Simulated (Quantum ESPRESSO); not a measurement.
```yaml
crystal:
  lattice:
    - [0.00000, 5.58870, 5.58870]
    - [5.58870, 0.00000, 5.58870]
    - [5.58870, 5.58870, 0.00000]
  atoms:
    - { symbol: Rb, position: [0.75000, 0.75000, 0.75000] }
    - { symbol: Rb, position: [0.25000, 0.25000, 0.25000] }
    - { symbol: Tl, position: [0.50000, 0.50000, 0.50000] }
    - { symbol: In, position: [0.00000, 0.00000, 0.00000] }
    - { symbol: Cl, position: [0.77198, 0.22802, 0.22802] }
    - { symbol: Cl, position: [0.22802, 0.77198, 0.77198] }
    - { symbol: Cl, position: [0.22802, 0.77198, 0.22802] }
    - { symbol: Cl, position: [0.77198, 0.22802, 0.77198] }
    - { symbol: Cl, position: [0.22802, 0.22802, 0.77198] }
    - { symbol: Cl, position: [0.77198, 0.77198, 0.22802] }
```
Geometry: a computed entry of the Materials Project; it was not checked against measured cells. It is Rb2TlInCl6 in Fm-3m; whether this form has been observed was not checked. Stability against distortions was not tested.

A lattice sum over point charges, one formal value an element (Rb +1, Tl +1, In +3, Cl -1), with no Sternheimer factor, costs far less than a self-consistent run. Taken along the main axis of each site's self-consistent tensor, it gives:

```
site                          V along that axis, point charges (a.u.)
----------------------------  ---------------------------------------
Cl (atoms 5, 6, 7, 8, 9, 10)                                    0.046
```

Question: How do the values of a PBE PAW density (pw.x of a modified build of Quantum ESPRESSO, JTH datasets) with the all-electron reconstruction of Petrilli and co-workers compare?

Answer: 
```tsv
site	Vzz, PAW (a.u.)	PAW over point charges
Cl	1.298	28
```
  Cores are frozen. Against all-electron runs on small test molecules, this scheme's |Vzz| missed by −3 to −9 % on Cl.
